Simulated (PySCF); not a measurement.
Gas-phase reaction: 2 WOCl₄ + O₂ = 2 WO₂Cl₂ + 4 Cl

Energies from PySCF, thermal terms from the rigid-rotor harmonic-oscillator model, ideal gas at 1 bar. † marks an energy on the PBE0/def2-TZVP geometry and frequencies. Open shells (unrestricted): O₂ (multiplicity 3), Cl (multiplicity 2); the rest are closed-shell singlets. Spin-orbit splitting is ignored; it lowers the true energy and changes the entropy of Cl. W: scalar-relativistic def2 core potential, no spin-orbit coupling.

HF/def2-TZVP† gives ΔH°(298 K) = 170 kJ.

Question: What do LDA/def2-TZVP†, M06-2X/def2-TZVP†, BLYP/def2-TZVP† give?

Answer: LDA/def2-TZVP†: 706 kJ; M06-2X/def2-TZVP†: 447 kJ; BLYP/def2-TZVP†: 404 kJ. For scale, ΔH°(298 K) is 170 kJ at this level, 471 kJ at ωB97M-V/def2-TZVP†, and runs from 170 to 706 kJ over the 17 levels computed.
